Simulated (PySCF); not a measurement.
Gas-phase reaction: 4 GeCl3 + 2 F2 ⇌ 3 GeCl4 + GeF4

Method: PySCF energies (xtb for GFN2) plus ideal-gas RRHO corrections (1 bar). † marks an energy on the PBE0/def2-TZVP geometry and frequencies; other levels use their own. MP2 freezes the core. 6-31G* has spherical d functions here. Open shells (unrestricted): GeCl3 (multiplicity 2); the rest are closed-shell singlets. GFN2 has no spin-polarisation term. B3LYP is the form with VWN-RPA correlation. Ge: all electrons, no relativistic terms. GeCl3: computed as isolated molecules; such fragments, hydroxides, amides, oligomers or adducts are transient or little studied in the gas. MP2 isn't extrapolated to the basis-set limit; its ΔH°(298 K) is -1833.2 kJ in def2-SVP and -1865.5 kJ in def2-TZVPP. The harmonic model lacks anharmonicity and excited electronic states, which grow with temperature; levels with a mode under 35 cm⁻¹ are left out.

| level | ΔE electronic, kJ | ΔH°(298 K), kJ | ΔS°(298 K), J/K | ΔG°(1000 K), kJ |
|---|---|---|---|---|
| B3LYP/6-31G* | -1562 | -1549 | -404 | -1154 |
| B3LYP/def2-TZVP† | -1624 | -1612 | -398 | -1222 |
| GFN2-xTB | -1221 | -1210 | -383 | -836 |
| HF/6-31G* | -1677 | -1665 | -401 | -1273 |
| HF/def2-TZVP† | -1752 | -1740 | -398 | -1351 |
| MP2/def2-SVP† | -1845 | -1833 | -398 | -1444 |
| r2SCAN/def2-TZVP† | -1682 | -1670 | -398 | -1280 |
| ωB97M-V/def2-TZVP† | -1730 | -1718 | -398 | -1328 |
ΔH° is lowest at MP2/def2-SVP† and highest at GFN2-xTB. No reference value is set beside these.
